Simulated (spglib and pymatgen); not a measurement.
Space group Cmcm (No. 63); a = 4.3797 Å, b = 43.7309 Å, c = 4.3816 Å, α = β = γ = 90.00°

```json
[
 {"atom": "Ho", "site": "4c", "symmetry": "m2m", "x": "0.0000", "y": "0.0997", "z": "0.2500"},
 {"atom": "Ho", "site": "4c", "symmetry": "m2m", "x": "0.0000", "y": "0.3064", "z": "0.2500"},
 {"atom": "Te", "site": "4c", "symmetry": "m2m", "x": "0.0000", "y": "0.0442", "z": "0.7500"},
 {"atom": "Te", "site": "4c", "symmetry": "m2m", "x": "0.0000", "y": "0.5442", "z": "0.2500"},
 {"atom": "Te", "site": "4c", "symmetry": "m2m", "x": "0.5000", "y": "0.2500", "z": "0.2500"},
 {"atom": "Te", "site": "4c", "symmetry": "m2m", "x": "0.0000", "y": "0.1735", "z": "0.2500"},
 {"atom": "Te", "site": "4c", "symmetry": "m2m", "x": "0.0000", "y": "0.3785", "z": "0.2500"}
]
```

**Question.** Do the factor-group analysis of the Γ-point phonons.

**Answer.** Point group mmm, 14 atoms in the primitive cell, 42 modes. Γ = 7Ag + 7B1g + 7B3g + 7B1u + 7B2u + 7B3u. Acoustic: B1u + B2u + B3u. IR active: 6B1u + 6B2u + 6B3u. Raman active: 7Ag + 7B1g + 7B3g. Silent: none. (Labels as in phonopy's character tables, standard setting.)

Structure: Materials Project mp-1105026, relaxed with DFT. Worked out with spglib and pymatgen to 0.01 Å.
